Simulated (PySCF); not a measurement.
(1-fluorocyclopropyl)methanol (C4H7FO), SMILES OCC1(F)CC1. Geometry optimised at PBE-D3(BJ)/def2-SVP. The values are those of a single conformer.

All values below come from PBE-D3(BJ)/def2-SVP (PySCF).

Harmonic wavenumbers (cm⁻¹): 100, 199, 311, 324, 411, 421, 537, 725, 743, 848, 879, 908, 964, 1005, 1018, 1032, 1074, 1130, 1166, 1258, 1308, 1334, 1366, 1387, 1419, 1456, 2894, 3027, 3064, 3069, 3160, 3171, 3687. Rotational constants (GHz): 5.769, 2.838, 2.432; symmetry number 1.

Question: Work out the zero-point energy and the ideal-gas rigid-rotor harmonic-oscillator thermochemistry at 298.15 K and 1 atm.

Answer: ZPE = ½ Σ hcν = ½ × 45395 cm⁻¹ = 271.52 kJ/mol. H − E(el) = 290.72 kJ/mol. Entropy in J/(mol K): translation 164.88, rotation 110.85, vibration 51.50, total 327.23. G − E(el) = 193.15 kJ/mol. Cp = 105.95 J/(mol K). Modes under 150 cm⁻¹ make the vibrational entropy uncertain.
